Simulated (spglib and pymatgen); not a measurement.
# Ti3(BiO3)4 structure problem

```cif
data_Bi8O24Ti6
_chemical_formula_sum 'Ti6 Bi8 O24'
_space_group_name_H-M_alt 'Pc'
_space_group_IT_number 7
_space_group_name_Hall 'P -2yc'
_cell_length_a 16.74622
_cell_length_b 5.40611
_cell_length_c 5.44690
_cell_angle_alpha 90.000
_cell_angle_beta 99.319
_cell_angle_gamma 90.000
loop_
_atom_site_label
_atom_site_type_symbol
_atom_site_symmetry_multiplicity
_atom_site_Wyckoff_symbol
_atom_site_fract_x
_atom_site_fract_y
_atom_site_fract_z
_atom_site_occupancy
Ti1 Ti 2 a 0.00330 0.24790 0.05180 1
Ti2 Ti 2 a 0.25690 0.24780 0.18490 1
Ti3 Ti 2 a 0.74460 0.24960 0.92860 1
Bi1 Bi 2 a 0.13340 0.74860 0.07600 1
Bi2 Bi 2 a 0.42230 0.72770 0.20460 1
Bi3 Bi 2 a 0.86810 0.25230 0.44240 1
Bi4 Bi 2 a 0.57660 0.22910 0.28490 1
O1 O 2 a 0.02290 0.52750 0.31290 1
O2 O 2 a 0.50130 0.49240 0.01570 1
O3 O 2 a 0.12040 0.17550 0.15680 1
O4 O 2 a 0.36260 0.30990 0.24470 1
O5 O 2 a 0.22160 0.53030 0.40620 1
O6 O 2 a 0.25020 0.05120 0.49700 1
O7 O 2 a 0.98720 0.03740 0.35790 1
O8 O 2 a 0.49950 0.00780 0.51530 1
O9 O 2 a 0.88680 0.31670 0.03910 1
O10 O 2 a 0.63960 0.19300 0.88090 1
O11 O 2 a 0.78120 0.02000 0.69220 1
O12 O 2 a 0.75550 0.46010 0.23640 1
```

Q: With the formal charges Ti +4, Bi +3, O -2, give the electrostatic site potentials and the Ewald energy per formula unit.

A: Ewald energy -718.52 eV per Ti3(BiO3)4 (-69327 kJ/mol). Potentials: Ti (2a at 0.003, 0.248, 0.052) -35.77 V, Ti (2a at 0.257, 0.248, 0.185) -44.42 V, Ti (2a at 0.745, 0.250, 0.929) -43.33 V, Bi (2a at 0.133, 0.749, 0.076) -22.76 V, Bi (2a at 0.422, 0.728, 0.205) -40.90 V, Bi (2a at 0.868, 0.252, 0.442) -21.89 V, Bi (2a at 0.577, 0.229, 0.285) -40.53 V, O (2a at 0.023, 0.527, 0.313) 33.77 V, O (2a at 0.501, 0.492, 0.016) 7.09 V, O (2a at 0.120, 0.175, 0.157) 30.61 V, O (2a at 0.363, 0.310, 0.245) 15.62 V, O (2a at 0.222, 0.530, 0.406) 26.65 V, O (2a at 0.250, 0.051, 0.497) 25.14 V, O (2a at 0.987, 0.037, 0.358) 33.95 V, O (2a at 0.499, 0.008, 0.515) 7.10 V, O (2a at 0.887, 0.317, 0.039) 31.26 V, O (2a at 0.640, 0.193, 0.881) 16.60 V, O (2a at 0.781, 0.020, 0.692) 27.97 V, O (2a at 0.756, 0.460, 0.236) 26.61 V (zero of potential: the cell average). This is the point-charge term alone, without repulsion, polarisation or covalency.

The structure is the DFT-relaxed one (GGA, GGA+U or r2SCAN) of Materials Project entry mp-723064. Worked out with spglib and pymatgen to 0.01 Å.
